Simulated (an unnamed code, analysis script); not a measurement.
# TaRu: energy and field at fixed moment, checked by hand

Runs at fixed total moment give both an energy and the field that holds the moment. Check by hand that one is the integral of the other for TaRu, and predict a withheld energy.

Program: the unnamed code. Level of theory: PBE, PAW set soft_2. Results are calculated unless marked as measured.

## Step 1: The structure

Symmetry: Pm-3m, No. 221, cubic system. The conventional cell has a = 3.187 Å, b = 3.187 Å, c = 3.187 Å, α = 90.00°, β = 90.00°, γ = 90.00°. Ta has 8 Ru at 2.76 Å nearest. Nearest to Ru lie 8 Ta at 2.76 Å. Farther neighbours are not listed.

As a file:

```cif
data_structure
_symmetry_space_group_name_H-M 'P 1'
_symmetry_Int_Tables_number 1
_cell_length_a 3.1870
_cell_length_b 3.1870
_cell_length_c 3.1870
_cell_angle_alpha 90.000
_cell_angle_beta 90.000
_cell_angle_gamma 90.000
_cell_volume 32.37
loop_
_atom_site_label
_atom_site_type_symbol
_atom_site_fract_x
_atom_site_fract_y
_atom_site_fract_z
_atom_site_occupancy
Ta1 Ta 0.50000 0.50000 0.50000 1
Ru2 Ru 0.00000 0.00000 0.00000 1
```

## Step 2: One of the runs

The input, input.yaml:

```yaml
crystal:
  lattice:
    - [3.187, 0.0, 0.0]
    - [0.0, 3.187, 0.0]
    - [0.0, 0.0, 3.187]
  atoms:
    - { symbol: Ta, position: [0.5, 0.5, 0.5] }
    - { symbol: Ru, position: [0.0, 0.0, 0.0], spin: 0.227 }
magnetization:
  spin_polarized: true
  initial_magnetization: 0.227
  spin_locking: { lock_magnetization: hard }
kpoints:
  mp_grid: { grid: [10, 10, 10] }
hamiltonian:
  xc: pbe
scf:
  occupations: { method: fermi_dirac, width: 0.2 }
  max_iter: 120
  convergence: { dr2_threshold: 1.0e-08 }
basis:
  ecutwfc: 420.0
```

On the command line:

```bash
> dft run input.yaml --threads 1 --pin off --max-ram 2048MiB --backend cpu --events-out ev --progress --plain --runs-dir out
```

Numbers of over 12 decimals in the logs are rounded to 6 here.

The log of the run:

```text
band count auto-derived: 20 (N_el = 29.0; filled up to band 15; 19 by the electrons, moments and atoms)
Engine: dft, x86_64-unknown-linux-gnu
Pseudopotentials: kind: paw
Pseudopotential: Ta, paw, valence charge 13, recommended cutoff 420 eV (normal), Ta.paw
Pseudopotential: Ru, paw, valence charge 16, recommended cutoff 420 eV (normal), Ru.paw
Functional definition: PBE
  parameter kappa = 0.804
[...]
E_nonlocal   = 357.366548
  E_hartree    = 658.144793
  E_xc         = -408.766334
  E_vxc        = -442.905094  (∫ρ·V_xc dr)
  E_paw        = -11857.299867  (= ΣΔE_a)
  E_vpaw       = -334.649262  (= ΣTr[D̂ρ^β])
  E_aug_tail   = -0.000057  (compensation charges beyond the density's cutoff)
  E_ewald      = -3477.821154
  E_smearing   = -0.296012  (= −TS)
  E_closure    = 0.000000  (closes the sum)
  Σ components = -15811.651349   (vs F -15811.651349, Δ=0.00e0)
[key lines of the parts left out:]
SCF converged after 11 iterations
Magnetization: 0.2270 μB (14.6135 up, 14.3865 down)
Free energy (F): -15811.651349 eV
Fermi energy:    21.015242 (↑ 21.060673, ↓ 20.969810) eV
```

It took 4.1 s on 1 thread of Intel Xeon Platinum 8375C at 2.90GHz (Ice Lake), shared host; peak memory 0.38 GiB.

## Step 3: The table

The runs differ in the fixed total moment M alone. Energies count from a run without spin. The field is B = (E_F↑ − E_F↓)/2μB.

| M (μB a cell) | E (meV a cell) | B (T) |
| --- | --- | --- |
| 0.227 | 5.06 | 785 |
| 0.455 | 21.55 | 1765 |
| 0.682 | 53.54 | 3222 |
| 0.909 | 110.97 | 5774 |
| 1.136 | 210.03 | 9253 |
| 1.364 | 350.87 | 11946 |
| 1.591 | 521.40 | 13916 |
| 1.818 | ? | 15455 |
| 2.045 | 926.53 | 16757 |
| 2.273 | 1155.48 | 17920 |
| 2.5 | 1397.98 | 18976 |

Wanted: E at M = 1.818 μB.

## Step 4: The relation

Moving δN electrons from the down to the up channel costs (E_F↑ − E_F↓) δN and raises M by 2 μB δN, so dE/dM = (E_F↑ − E_F↓)/2μB = B, and one tesla is 0.05788 meV per μB. Between neighbours the trapezoid rule gives ΔE ≈ ½ (B₁ + B₂) ΔM × 0.05788:

| from M | to M | ΔE by the rule (meV) | ΔE of the runs (meV) |
| --- | --- | --- | --- |
| 0.227 | 0.455 | 16.82 | 16.49 |
| 0.455 | 0.682 | 32.76 | 32.00 |
| 0.682 | 0.909 | 59.10 | 57.42 |
| 0.909 | 1.136 | 98.72 | 99.06 |
| 1.136 | 1.364 | 139.89 | 140.84 |
| 1.364 | 1.591 | 169.91 | 170.53 |
| 1.591 | 1.818 | 192.96 | ? |
| 1.818 | 2.045 | 211.63 | ? |
| 2.045 | 2.273 | 228.83 | 228.95 |
| 2.273 | 2.5 | 242.40 | 242.50 |

So E(1.818) ≈ 521.40 + ½ × (13916 + 15455) × 0.227 × 0.05788 = 714.4 meV.

## Step 5: Summary of results

```
predicted energy : 714 meV
computed energy  : 715 meV
```

The rule predicts 714.4 meV, and the run gave 714.7 meV; the trapezoid rule takes B as linear between the points. The field is positive throughout, so E rises with M over the whole range and no moment in it is held without a field. Only parallel starts were used; spin–orbit coupling and spin fluctuations are left out. Energies are free energies at a smearing of 0.2 eV, and with partly filled levels differences shift, at times strongly, as the smearing goes to zero.

[Logs and program files are shortened in this print: banners, set-up blocks, solver, clock and traceback lines can be left out without a mark of their own.]

[Logs are printed without paths, hosts, clocks, repeated set-up lines and the standing remarks that a program may print on its own settings, such as how far it seeks lower states.]

[Hosts, paths, dates, database ids (printed as entryN), source tags and the programs' standing remarks are cut or masked in the printed files.]
